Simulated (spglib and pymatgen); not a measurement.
Space group C2/m (No. 12); a = 7.973 Å, b = 8.748 Å, c = 3.811 Å, α = γ = 90.00°, β = 101.28°

```csv
atom,site,symmetry,x,y,z
Co,2a,2/m,0.0000,0.0000,0.0000
H,8j,1,0.0873,0.2983,0.1444
Br,4i,m,0.2372,0.0000,0.5913
O,4g,2,0.0000,0.2321,0.0000
```

**Question.** Do the factor-group analysis of the Γ-point phonons.

**Answer.** Point group 2/m, 9 atoms in the primitive cell, 27 modes. Γ = 6Ag + 6Bg + 6Au + 9Bu. Acoustic: Au + 2Bu. IR active: 5Au + 7Bu. Raman active: 6Ag + 6Bg. Silent: none. (Labels as in phonopy's character tables, standard setting.)

**Question.** Which tensor components does the point group allow?

**Answer.** 
```
Item                                                                                                         Value
------------------------  ----------------------------------------------------------------------------------------
Point group                                                                                                    2/m
Centre of inversion                                                                                            yes
Chiral (Sohncke) group                                                                                          no
Spontaneous polarisation                                                                                 forbidden
Dielectric tensor                                                       4 independent; non-zero ε11, ε22, ε33, ε13
Piezoelectric tensor                                                                                      all zero
Elastic tensor            13 independent; non-zero C11, C12, C13, C15, C22, C23, C25, C33, C35, C44, C46, C55, C66
```

(Cartesian frame: b along y, a along x; Voigt indices.)

Coordinates from mp-24410 of the Materials Project (computed, not measured). (spglib and pymatgen; tolerance 0.01 Å.)
